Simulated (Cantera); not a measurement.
Standard-state values (1 bar) from the NASA 1993 polynomials, evaluated with Cantera. Values are per mole of reaction as written; species without (g) are pure solids or liquids, kept so even where they would boil at 1 bar.

3 LiF(g) + NH3(g) ⇌ 3 HF(g) + Li3N

```tsv
T (K)	ΔH° (kJ)	ΔS° (J/K)	ΔG° (kJ)	log10 K
300	…	…	…	…
673	101.0	-177.9	220.8	-17.13
723	…	…	…	…
773	105.9	-171.1	238.2	-16.10
823	108.6	-167.8	246.7	-15.66
873	111.4	-164.5	255.0	-15.26
923	114.3	-161.2	263.1	-14.89
973	117.4	-158.0	271.1	-14.56
1023	…	…	…	…
```

Task: Some entries are withheld; supply them.

Result: 
- 300, ΔH° (kJ): 86.2
- 300, ΔS° (J/K): -209.4
- 300, ΔG° (kJ): 149.0
- 300, log10 K: -25.94
- 723, ΔH° (kJ): 103.4
- 723, ΔS° (J/K): -174.5
- 723, ΔG° (kJ): 229.6
- 723, log10 K: -16.59
- 1023, ΔH° (kJ): 120.6
- 1023, ΔS° (J/K): -154.8
- 1023, ΔG° (kJ): 278.9
- 1023, log10 K: -14.24
